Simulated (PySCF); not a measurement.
Gas-phase reaction: 3 C2H2 (acetylene) ⇌ C6H6

Computed with PySCF and rigid-rotor harmonic-oscillator thermochemistry at 1 bar. The comparison is the NASA 1993 polynomial table, which mixes measured and estimated data. 6-31G* has spherical d functions here. All species are closed-shell singlets.

HF/6-31G* gives ΔH°(298 K) = -621.5 kJ.

Task: What does PBE/def2-SVP give, and where does the table lie?

Result: PBE/def2-SVP: -717.5 kJ. Table: -601.7 kJ.
